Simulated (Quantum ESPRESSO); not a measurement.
Quantum ESPRESSO run on the (001) slab of KCl (cut from a parent of space group no. 225; 8 atoms in the cell): self-consistent single point

Method of the run: PBEsol, PseudoDojo standard norm-conserving (PBESOL) pseudopotentials (plane waves; Quantum ESPRESSO 7.5).

This input was run:

```fortran
&CONTROL
 calculation = 'scf'
 prefix = 'scf'
 outdir = './out'
 pseudo_dir = './'
 tprnfor = .true.
 tstress = .true.
/
&SYSTEM
 ibrav = 6
 A = 4.410395000
 C = 21.425700000
 nat = 8
 ntyp = 2
 ecutwfc = 75
 occupations = 'smearing'
 smearing = 'cold'
 degauss = 0.019992
/
&ELECTRONS
 conv_thr = 1.0d-9
 mixing_beta = 0.4
 mixing_mode = 'local-TF'
/
ATOMIC_SPECIES
Cl    35.4500  Cl.upf
K     39.0983  K.upf
ATOMIC_POSITIONS {alat}
Cl   -0.500000000    0.500000000    2.072806687
Cl    0.000000000    0.000000000    1.360424673
Cl   -0.500000000    0.500000000    3.497575574
Cl    0.000000000    0.000000000    2.785193560
K     0.000000000    0.000000000    2.072806687
K    -0.500000000    0.500000000    1.360424673
K     0.000000000    0.000000000    3.497575574
K    -0.500000000    0.500000000    2.785193560
K_POINTS {automatic}
5 5 1  0 0 0
```

Log, with long lists cut:

```
     G-vector sticks info
     --------------------
     sticks:   dense  smooth     PW     G-vecs:    dense   smooth      PW
     Sum        1649    1649    457               246559   246559   35429

     bravais-lattice index     =            6
     lattice parameter (alat)  =       8.3344  a.u.
     unit-cell volume          =    2812.4616 (a.u.)^3
     number of atoms/cell      =            8
     number of atomic types    =            2
     number of electrons       =        64.00
     number of Kohn-Sham states=           38
     kinetic-energy cutoff     =      75.0000  Ry
     charge density cutoff     =     300.0000  Ry
     scf convergence threshold =      1.0E-09
     mixing beta               =       0.4000
     number of iterations used =            8  local-TF  mixing
     Exchange-correlation= PBESOL
                           (   1   4  10   8   0   0   0)

     crystal axes: (cart. coord. in units of alat)
               a(1) = (   1.000000   0.000000   0.000000 )
               a(2) = (   0.000000   1.000000   0.000000 )
               a(3) = (   0.000000   0.000000   4.858000 )

     reciprocal axes: (cart. coord. in units 2 pi/alat)
               b(1) = (  1.000000  0.000000  0.000000 )
               b(2) = (  0.000000  1.000000  0.000000 )
               b(3) = (  0.000000  0.000000  0.205846 )

     ./Cl.upf
     Pseudo is Norm-conserving + core correction, Zval =  7.0
     Using radial grid of 1028 points,  6 beta functions with:

     ./K.upf
     Pseudo is Norm-conserving + core correction, Zval =  9.0
     Using radial grid of 2250 points,  6 beta functions with:

     atomic species   valence    mass     pseudopotential
     Cl                7.00    35.45000     Cl( 1.00)
     K                 9.00    39.09830     K ( 1.00)

     16 Sym. Ops., with inversion, found ( 8 have fractional translation)

   Cartesian axes

     site n.     atom                  positions (alat units)
         1        Cl     tau(   1) = (  -0.5000000   0.5000000   2.0728067  )
         2        Cl     tau(   2) = (   0.0000000   0.0000000   1.3604247  )
         3        Cl     tau(   3) = (  -0.5000000   0.5000000   3.4975756  )
         4        Cl     tau(   4) = (   0.0000000   0.0000000   2.7851936  )
         5        K      tau(   5) = (   0.0000000   0.0000000   2.0728067  )
         6        K      tau(   6) = (  -0.5000000   0.5000000   1.3604247  )
         7        K      tau(   7) = (   0.0000000   0.0000000   3.4975756  )
         8        K      tau(   8) = (  -0.5000000   0.5000000   2.7851936  )

     number of k points=     6  Marzari-Vanderbilt smearing, width (Ry)=  0.0200
                       cart. coord. in units 2pi/alat
        k(    1) = (   0.0000000   0.0000000   0.0000000), wk =   0.0800000
        k(    2) = (   0.0000000   0.2000000   0.0000000), wk =   0.3200000
        k(    3) = (   0.0000000   0.4000000   0.0000000), wk =   0.3200000
        k(    4) = (   0.2000000   0.2000000   0.0000000), wk =   0.3200000
        k(    5) = (   0.2000000   0.4000000   0.0000000), wk =   0.6400000
        k(    6) = (   0.4000000   0.4000000   0.0000000), wk =   0.3200000

     Dense  grid:   246559 G-vectors     FFT dimensions: (  48,  48, 225)

     Initial potential from superposition of free atoms

     starting charge      63.9241, renormalised to      64.0000

     negative rho (up, down):  3.700E-05 0.000E+00

     Self-consistent Calculation

     iteration #  1     ecut=    75.00 Ry     beta= 0.40
     Davidson diagonalization with overlap
     ethr =  1.00E-02,  avg # of iterations =  8.2

     Threshold (ethr) on eigenvalues was too large:
     Diagonalizing with lowered threshold

     Davidson diagonalization with overlap
     ethr =  5.24E-04,  avg # of iterations =  2.7

     total energy              =    -372.01276547 Ry
     estimated scf accuracy    <       0.32443112 Ry

     iteration #  2     ecut=    75.00 Ry     beta= 0.40
     Davidson diagonalization with overlap
     ethr =  5.07E-04,  avg # of iterations =  1.2

     total energy              =    -371.94714052 Ry
     estimated scf accuracy    <       0.18190055 Ry

     iteration #  3     ecut=    75.00 Ry     beta= 0.40
     Davidson diagonalization with overlap
     ethr =  2.84E-04,  avg # of iterations =  6.2

     total energy              =    -371.96725543 Ry
     estimated scf accuracy    <       0.02935813 Ry

   [... 14 blocks of this kind left out ...]

     iteration # 18     ecut=    75.00 Ry     beta= 0.40
     Davidson diagonalization with overlap
     ethr =  1.55E-11,  avg # of iterations =  3.0

     total energy              =    -371.96768364 Ry
     estimated scf accuracy    <          1.0E-09 Ry

     iteration # 19     ecut=    75.00 Ry     beta= 0.40
     Davidson diagonalization with overlap
     ethr =  1.57E-12,  avg # of iterations =  4.0

     End of self-consistent calculation

          k = 0.0000 0.0000 0.0000 ( 30939 PWs)   bands (ev):

   -29.2585 -29.2585 -28.9295 -28.9217 -14.1021 -14.0695 -13.9094 -13.8900
   -12.8615 -12.8419 -12.7903 -12.7903 -12.7903 -12.7903 -12.5080 -12.5080
   -12.4820 -12.4775 -12.4775 -12.4213  -2.6673  -2.5350  -2.2445  -2.1543
    -2.1543  -2.0697  -2.0697  -2.0338  -1.9656  -1.9656  -1.9369  -1.9369
     3.0367   3.3429   3.8779   4.5385   4.8226   4.8993

          k = 0.0000 0.2000 0.0000 ( 30855 PWs)   bands (ev):

   -29.2571 -29.2570 -28.9272 -28.9210 -14.1527 -14.1281 -13.9928 -13.9778
   -12.8596 -12.8460 -12.7832 -12.7832 -12.7013 -12.6973 -12.4979 -12.4871
   -12.4732 -12.4629 -12.3853 -12.3848  -2.6830  -2.6300  -2.4071  -2.3760
    -2.2422  -2.2152  -2.2095  -2.1454  -2.1245  -2.0511  -2.0343  -2.0324
     3.5162   3.7513   4.2923   5.0338   5.1877   5.2052

   [... 4 blocks of this kind left out ...]

     the Fermi energy is     0.9744 ev

!    total energy              =    -371.96768364 Ry
     estimated scf accuracy    <          3.9E-10 Ry
     smearing contrib. (-TS)   =      -0.00000000 Ry
     internal energy E=F+TS    =    -371.96768364 Ry

     The total energy is F=E-TS. E is the sum of the following terms:
     one-electron contribution =   -1031.45583463 Ry
     hartree contribution      =     529.25768542 Ry
     xc contribution           =     -86.47915235 Ry
     ewald contribution        =     216.70961792 Ry

     convergence has been achieved in  19 iterations

     Forces acting on atoms (cartesian axes, Ry/au):

     atom    1 type  1   force =     0.00000000    0.00000000   -0.00098788
     atom    2 type  1   force =     0.00000000    0.00000000   -0.00056890
     atom    3 type  1   force =     0.00000000    0.00000000    0.00056890
     atom    4 type  1   force =     0.00000000    0.00000000    0.00098788
     atom    5 type  2   force =     0.00000000    0.00000000   -0.00054377
     atom    6 type  2   force =     0.00000000    0.00000000    0.00317365
     atom    7 type  2   force =     0.00000000    0.00000000   -0.00317365
     atom    8 type  2   force =     0.00000000    0.00000000    0.00054377

     Total force =     0.004831     Total SCF correction =     0.000058

          total   stress  (Ry/bohr**3)                   (kbar)     P=       -2.60
  -0.00001980   0.00000000   0.00000000           -2.91        0.00        0.00
   0.00000000  -0.00001980   0.00000000            0.00       -2.91        0.00
   0.00000000   0.00000000  -0.00001334            0.00        0.00       -1.96

   JOB DONE.
```

The run converged in 19 iterations.

The starting cell comes from a database of computed structures (which also holds hypothetical and non-ambient phases and stackings), without a prior relaxation at this level. The slab is cut from that crystal, and its faces are unrelaxed. Its lattice was rescaled in the plane by a random factor within 2.5 % of one. Spin polarisation is off, though cut faces can carry moments; a gap of a slab can lie between surface states.

Cost on one core of a shared machine: roughly 9 min.
